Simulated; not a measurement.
Quick settings and what they miss: NaLaS₂ (R-3m, 4 atoms in the cell)

Self-consistent single point.

```xyz
4
Lattice="2.1427 1.2371 6.7244 -2.1427 1.2371 6.7244 0.0000 -2.4742 6.7244" Properties=species:S:1:pos:R:3 pbc="T T T"
Na     0.0000     0.0000    10.0865
La     0.0000     0.0000     0.0000
S      0.0000     0.0000    15.0418
S      0.0000     0.0000     5.1313
```

Computed with LDA (PW92), default PAW files made with PBE (plane waves).

Base settings: basis.ecutwfc = 420 eV; kpoints.mp_grid.grid = 5 5 5; hamiltonian.xc = lda; hamiltonian.pseudopotentials = {kind: paw} (the program's default PAW files); scf.occupations.method = gaussian; scf.occupations.width = 0.02 eV.

Tight run (finer mesh or higher cutoff; not a proven limit): basis.ecutwfc: 420 eV → 590 eV; kpoints.mp_grid.grid: 5 5 5 → 7 7 7; scf.convergence.dr2_threshold: default (1e-07 eV) → 1e-09 eV. It gave top of the valence band (on the code's own zero) 4.62 eV; gap on the k-point mesh 2.47 eV; pressure -5.41 GPa; largest force (vector length) 0.516 eV/Å.

Quick runs, as changes from the base:
- A: the base itself
- B: basis.ecutwfc: 420 eV → 250 eV; kpoints.mp_grid.grid: 5 5 5 → 6 6 6
- C: basis.ecutwfc: 420 eV → 210 eV; kpoints.mp_grid.grid: 5 5 5 → 2 2 2; hamiltonian.xc: lda → pbesol [PBEsol]
- D: basis.ecutwfc: 420 eV → 250 eV; kpoints.mp_grid.grid: 5 5 5 → 3 3 3; hamiltonian.xc: lda → pbesol [PBEsol]
- E: basis.ecutwfc: 420 eV → 335 eV; kpoints.mp_grid.grid: 5 5 5 → 6 6 6; hamiltonian.xc: lda → pbesol; scf.occupations.method: gaussian → fermi_dirac; scf.occupations.width: 0.02 eV → 0.5 eV; kpoints.mp_grid.shift: default → 0.5 0.5 0.5 [PBEsol]
- F: basis.ecutwfc: 420 eV → 335 eV; kpoints.mp_grid.grid: 5 5 5 → 2 2 2
- G: kpoints.mp_grid.grid: 5 5 5 → 2 2 2; hamiltonian.xc: lda → b3lyp [B3LYP]
- H: kpoints.mp_grid.grid: 5 5 5 → 3 3 3; hamiltonian.xc: lda → hse06 [HSE06]

Energies are extrapolated to zero smearing width, which holds to low order in the width alone.

Dashes: energy of C, D, E, G, H, another energy zero; count of G, H, another kind of functional, whose work the count does not hold.

Gaps are read on each run's own mesh, which may miss the band edges.

† marks runs with another functional, U, potentials or spin treatment: their distance from the tight run is not a convergence error alone.

The count of work is k-points × plane waves × bands × iterations; it is no time. 

Pressures in the table are the program's without its Pulay estimate, at a fixed set of plane waves; the tight run's value above holds the estimate.

The starting cell comes from a database of computed structures (which also holds hypothetical and non-ambient phases and stackings), without a prior relaxation at this level. Its lattice was rescaled by a random factor within 2.5 % of one. In the base run, with a pressure of about -5 GPa the cell is away from its equilibrium volume at this level.

```tsv
run	energy less tight (meV/atom)	pressure less tight (GPa)	largest miss in a force vector (eV/Å)	gap on the mesh less tight (eV)	count of work / tight
A	1.0	0.01	0.000	0.056	0.19
B	216.0	-7.64	0.004	-0.058	0.18
C†	–	-20.99	0.036	-0.073	0.016
D†	–	-5.72	0.067	0.245	0.033
E†	–	1.80	0.205	0.118	0.34
F	54.7	-0.25	0.099	-0.039	0.033
G†	–	4.80	0.242	1.420	–
H†	–	2.82	0.169	1.224	–
```

Among the runs at the tight run's level, the energy misses run from 1.0 to 216.0 meV/atom.

Keys are those of the program.
